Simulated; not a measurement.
Worked example: relaxation of cell and atoms of PbO2 (P4_2/mnm, 6 atoms in the cell).

Method of the run: PBE (plane waves, PAW).

The change in words: atoms on their sites; basis.ecutwfc: 420 eV → 505 eV; relax: default → cell and atoms. Reference geometry:
```xyz
6
Lattice="4.9749 0.0000 0.0000 0.0000 4.9749 0.0000 0.0000 0.0000 3.4002" Properties=species:S:1:pos:R:3 pbc="T T T"
Pb     0.0000     0.0000     0.0500
Pb     2.4874     2.4874     1.7001
O      1.5273     1.5273     0.0000
O      4.0147     0.9602     1.7001
O      0.9602     4.0147     1.7001
O      3.4476     3.4476     0.0000
```

Reference input (self-consistent single point, DFT, PBE, plane waves, default PAW files): basis.ecutwfc = 420 eV; kpoints.mp_grid.grid = 5 5 7; hamiltonian.xc = pbe; hamiltonian.pseudopotentials = {kind: paw} (the program's default PAW files); scf.occupations.method = fermi_dirac; scf.occupations.width = 0.1 eV. This run's input differs from it in these lines:

Input for the program:
```diff
@@ -6,3 +6,3 @@
   atoms:
-    - { symbol: Pb, position: [0.00000000, 0.00000000, 0.01470500] }
+    - { symbol: Pb, position: [0.00000000, 0.00000000, 0.00000000] }
     - { symbol: Pb, position: [0.50000000, 0.50000000, 0.50000000] }
@@ -13,3 +13,3 @@
 basis:
-  ecutwfc: 420.0 eV
+  ecutwfc: 505.0 eV
 kpoints:
@@ -21,2 +21,4 @@
   occupations: { method: fermi_dirac, width: 0.1 eV }
+relax:
+  cell: {}
 output:
```

Output (repeated stretches shortened):

```
   [... SCF lines of the steps left out ...]
relax step   1: F+E_penalty+E_count = -26077.39044437 eV  Δ(F+E_penalty+E_count) = +0.000e0 eV  max|allowed force component| = 1.113e-2 eV/Å  Δτ_max = 0.0000 Å  P = +7.315 GPa  Ω = 84.152 Å³  (6 SCF iters, dr2 threshold 1.00e-7 eV, accepted)
relax step   2: F+E_penalty+E_count = -26077.48962893 eV  Δ(F+E_penalty+E_count) = -9.918e-2 eV  max|allowed force component| = 2.981e-2 eV/Å  Δτ_max = 0.0037 Å  P = -0.155 GPa  Ω = 88.864 Å³  energy of the carried Pulay correction = -3.228e-4 eV  [...]
   [... lines left out ...]
relax step   5: F+E_penalty+E_count = -26077.49125590 eV  Δ(F+E_penalty+E_count) = -7.743e-5 eV  max|allowed force component| = 1.293e-4 eV/Å  Δτ_max = 0.0014 Å  P = +0.021 GPa  Ω = 88.943 Å³  energy of the carried Pulay correction = -3.280e-4 eV  [...]
relax step   6: F+E_penalty+E_count = -26077.49167686 eV  Δ(F+E_penalty+E_count) = -4.210e-4 eV  max|allowed force component| = 1.032e-4 eV/Å  Δτ_max = 0.0000 Å  P = +0.031 GPa  Ω = 88.943 Å³  stress off target by 3.12e-2 GPa  SCF on the basis [...]
basis re-selected at this cell: Δ(F+E_penalty+E_count) = -4.210e-4 eV, ΔP = +0.010 GPa vs the last step
the relaxation is at rest under the 16 symmetry operations that the run kept from its start: a minimum is not shown …
Free energy (F): -26077.491677 eV
Internal energy: -26077.468797 eV  (E = F + TS)
E sigma→0 (E₀):  -26077.480237 eV
Entropy (-TS):   -0.022880 eV (-3.813 meV/atom)
Fermi energy:    7.418586 eV
--- Forces (eV/Å), atoms counted from 1 ---
  atom   1  Pb    -0.00000000     0.00000000     0.00000000
   [... lines left out ...]
  cell:  # Å, volume = 88.9430 Å³
   [... lines left out ...]
    - { symbol: Pb, position: [0.49999999999999994, 0.49999999999999994, 0.5] }
    - { symbol: O, position: [0.3079464836090195, 0.3079464836090195, 0.0] }
    - { symbol: O, position: [0.8079464836090196, 0.1920535163909805, 0.5] }
    - { symbol: O, position: [0.1920535163909805, 0.8079464836090196, 0.5] }
    - { symbol: O, position: [0.6920535163909804, 0.6920535163909804, 0.0] }
```

The run converged. 

Summary of the result:
```
Property                                                                                     Result
-----------------------------------------------  --------------------------------------------------
Free energy E − TS (on the zero of these files)                                      -26077.4917 eV
Pressure                                                                                   0.03 GPa
Final cell                                       a = b = 5.0823 Å, c = 3.4435 Å, α = β = γ = 90.00°
Final volume per atom                                                                      14.82 Å³
Relaxation steps                                                                                  6
```

The starting cell has typed, rounded lattice constants, without a prior relaxation at this level. Its lattice was rescaled by up to half a per cent. The relaxation keeps the symmetry of its start, so its end need not be a minimum. The program's pressure includes its estimate of the finite-basis (Pulay) stress. A gap is left out here, as mesh or smearing make it unsure.

Cost on one core of a shared machine: roughly 30 s.
